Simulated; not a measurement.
Input:

Input for the program:
```yaml
crystal:
  periodic: [false, false, false]
  atoms:
    - {symbol: Ge, position_ang: [-0.08027135, -0.03823055, 0.48885693]}
    - {symbol: O, position_ang: [0.56375199, -1.28176673, -0.83360902]}
    - {symbol: H, position_ang: [1.22471382, -0.78926245, -1.33354929]}
    - {symbol: O, position_ang: [-0.30119500, 1.40681380, -0.76537753]}
    - {symbol: H, position_ang: [-0.75648660, 1.01226333, -1.51798018]}
basis:
  gaussian:
    orbitals: aug-cc-pVDZ
total_charge: -1
magnetization: {spin_polarized: true, initial_magnetization: 1}
correlation: {method: ccsd_t, electrons: outside_noble_gas}
output: {forces: true}
```

Problem. Predict the final energy.

Solution. -2226.83434 Eh (CCSD(T)/aug-cc-pVDZ). The basis has 100 functions.
